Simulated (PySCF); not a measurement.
Gas-phase reaction: PbF₂ + Br₂ = PbBr₂ + F₂

Energies from PySCF, thermal terms from the rigid-rotor harmonic-oscillator model, ideal gas at 1 bar. 'Table' is the NASA 1993 thermochemical table (part measured, part estimated). The levels and the table disagree on Pb(II) against Pb(IV) halides; the missing spin-orbit coupling or old entries may matter. † marks an energy on the PBE0/def2-TZVP geometry and frequencies; other levels use their own. MP2 and CCSD(T) freeze the core. All species are closed-shell singlets. Pb: scalar-relativistic def2 core potential, no spin-orbit coupling. Br: all electrons, no relativistic terms. For this reaction the table lies outside the span of B3LYP, CCSD(T), M06-2X, MP2, PBE0, r2SCAN, ωB97M-V, ωB97X-V in their largest bases here; which side is off was not settled. MP2 isn't extrapolated to the basis-set limit. CCSD(T) isn't extrapolated to the basis-set limit. The table's entry may be an old estimate for PbF₂, PbBr₂ (not checked at source).

| level | ΔH°(298 K), kJ |
|---|---|
| table | 299.8 |
| BLYP/def2-TZVP† | 321.6 |
| CCSD(T)/def2-TZVPP† | 305.3 |
| MP2/def2-TZVPP† | 321.2 |
| PBE/def2-TZVP† | ? |
| PBE0/def2-QZVP† | ? |
| PBE0/def2-SVP† | ? |
| PBE0/def2-TZVP | 307.1 |
| r2SCAN/def2-TZVP† | ? |

**Question.** Some entries are withheld; supply them.

**Answer.** 
- PBE/def2-TZVP†, ΔH°(298 K), kJ: 308.9
- PBE0/def2-QZVP†, ΔH°(298 K), kJ: 319.9
- PBE0/def2-SVP†, ΔH°(298 K), kJ: 269.2
- r2SCAN/def2-TZVP†, ΔH°(298 K), kJ: 310.4
